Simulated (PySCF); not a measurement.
Gas-phase reaction: GeF4 + 2 H = GeH2 + 2 F2

Computed with PySCF (xtb for GFN2) and rigid-rotor harmonic-oscillator thermochemistry at 1 bar. † marks an energy on the PBE0/def2-TZVP geometry and frequencies; other levels use their own. 6-31G* has spherical d functions here. Open shells (unrestricted): H (multiplicity 2); the rest are closed-shell singlets. GFN2 has no spin-polarisation term. B3LYP is the form with VWN-RPA correlation. Ge: all electrons, no relativistic terms. GeH2: computed as isolated molecules; such fragments, hydroxides, amides, oligomers or adducts are transient or little studied in the gas. The harmonic model lacks anharmonicity and excited electronic states, which grow with temperature; levels with a mode under 35 cm⁻¹ are left out.

ΔH° and ΔS° at 298 K: B3LYP/6-31G* 920 kJ, 92 J/K; BLYP/def2-TZVP† 907 kJ, 92 J/K; GFN2-xTB 596 kJ, 75 J/K.

Task: With the heat capacities included, give log10 K (1 bar) at 1000, 1200, 1400, 2000, 2500 K from B3LYP/6-31G*, BLYP/def2-TZVP†, GFN2-xTB.

Result: 
| T (K) | B3LYP/6-31G* | BLYP/def2-TZVP† | GFN2-xTB |
|---|---|---|---|
| 1000 | -44.0 | -43.4 | -28.0 |
| 1200 | -36.2 | -35.7 | -23.0 |
| 1400 | -30.7 | -30.2 | -19.5 |
| 2000 | -20.8 | -20.5 | -13.2 |
| 2500 | -16.2 | -16.0 | -10.3 |
